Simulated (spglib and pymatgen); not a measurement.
```cif
data_Cd2Pm6
_chemical_formula_sum 'Pm6 Cd2'
_space_group_name_H-M_alt 'I4/mmm'
_space_group_IT_number 139
_space_group_name_Hall '-I 4 2'
_cell_length_a 4.86318
_cell_length_b 4.86318
_cell_length_c 10.24324
_cell_angle_alpha 90.000
_cell_angle_beta 90.000
_cell_angle_gamma 90.000
loop_
_atom_site_label
_atom_site_type_symbol
_atom_site_symmetry_multiplicity
_atom_site_Wyckoff_symbol
_atom_site_fract_x
_atom_site_fract_y
_atom_site_fract_z
_atom_site_occupancy
Pm1 Pm 4 d 0.00000 0.50000 0.25000 1
Pm2 Pm 2 b 0.00000 0.00000 0.50000 1
Cd1 Cd 2 a 0.00000 0.00000 0.00000 1
```

Decompose the zone-centre vibrations into irreducible representations and say which are IR or Raman active.

Point group 4/mmm, 4 atoms in the primitive cell, 12 modes. Γ = B1g + Eg + 3A2u + 3Eu. Acoustic: A2u + Eu. IR active: 2A2u + 2Eu. Raman active: B1g + Eg. Silent: none. (Labels as in phonopy's character tables, standard setting.)

The structure is the DFT-relaxed one (GGA, GGA+U or r2SCAN) of Materials Project entry mp-1186493. (spglib and pymatgen; tolerance 0.01 Å.)
